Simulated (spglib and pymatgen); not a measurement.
A powder of Tl(ZnSb)2 is tetragonal.

Simulated powder pattern, Cu Kα, λ = 1.54184 Å (kinematic, ideal powder, no thermal factors, no anomalous dispersion; the 18 strongest lines at most, above 1 %, up to 2θ = 90°):

```json
[
 {"2θ (°)": "26.23", "I/Imax (%)": "46"},
 {"2θ (°)": "28.05", "I/Imax (%)": "69"},
 {"2θ (°)": "29.64", "I/Imax (%)": "22"},
 {"2θ (°)": "31.81", "I/Imax (%)": "52"},
 {"2θ (°)": "33.24", "I/Imax (%)": "100"},
 {"2θ (°)": "38.34", "I/Imax (%)": "12"},
 {"2θ (°)": "43.32", "I/Imax (%)": "46"},
 {"2θ (°)": "47.71", "I/Imax (%)": "18"},
 {"2θ (°)": "49.19", "I/Imax (%)": "29"},
 {"2θ (°)": "51.63", "I/Imax (%)": "30"},
 {"2θ (°)": "60.18", "I/Imax (%)": "14"},
 {"2θ (°)": "60.66", "I/Imax (%)": "10"},
 {"2θ (°)": "61.54", "I/Imax (%)": "10"},
 {"2θ (°)": "65.73", "I/Imax (%)": "9.9"},
 {"2θ (°)": "70.43", "I/Imax (%)": "15"},
 {"2θ (°)": "84.41", "I/Imax (%)": "11"},
 {"2θ (°)": "86.30", "I/Imax (%)": "10"},
 {"2θ (°)": "87.06", "I/Imax (%)": "11"}
]
```

Index the lines and give the lattice centring and cell parameters.

Centring I, a = 8.5243 Å, b = 8.5243 Å, c = 7.4891 Å, α = 90.00°, β = 90.00°, γ = 90.00°. Lines: 26.23° (211), 28.05° (112), 29.64° (220), 31.81° (202), 33.24° (310), 38.34° (222), 43.32° (213), 47.71° (420), 49.19° (402), 51.63° (332), 60.18° (314), 60.66° (512), 61.54° (440), 65.73° (600), 70.43° (523), 84.41° (712)+(552), 86.30° (642), 87.06° (730). The structure behind the pattern has space group I4cm (No. 108); the lines alone need not fix it.

The structure is the DFT-relaxed one (GGA, GGA+U or r2SCAN) of Materials Project entry mp-29740. Analysis: spglib and pymatgen, 0.01 Å.
